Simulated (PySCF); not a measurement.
Gas-phase reaction: 3 TiO2 + 6 F2 ⇌ 3 TiF4 + 2 O3

Energies from PySCF, thermal terms from the rigid-rotor harmonic-oscillator model, ideal gas at 1 bar. † marks an energy on the PBE0/def2-TZVP geometry and frequencies; other levels use their own. 6-31G* has spherical d functions here. All species are closed-shell singlets. B3LYP is the form with VWN-RPA correlation. The harmonic model lacks anharmonicity and excited electronic states, which grow with temperature; levels with a mode under 35 cm⁻¹ are left out. Strong static correlation: O3.

| level | ΔE electronic, kJ | ΔH°(298 K), kJ | ΔS°(298 K), J/K | ΔG°(1400 K), kJ |
|---|---|---|---|---|
| B3LYP/def2-TZVP† | -3536 | -3514 | -593 | -2715 |
| BLYP/def2-TZVP† | -3458 | -3436 | -593 | -2637 |
| HF/6-31G* | -3845 | -3821 | -604 | -3003 |
| PBE/def2-TZVP† | -3496 | -3474 | -593 | -2675 |
| PBE0/def2-QZVP† | -3587 | -3565 | -593 | -2766 |
| PBE0/def2-TZVP | -3563 | -3541 | -593 | -2742 |
| ωB97X-V/def2-TZVP† | -3577 | -3554 | -593 | -2755 |
ΔH° is lowest at HF/6-31G* and highest at BLYP/def2-TZVP†. No reference value is set beside these.
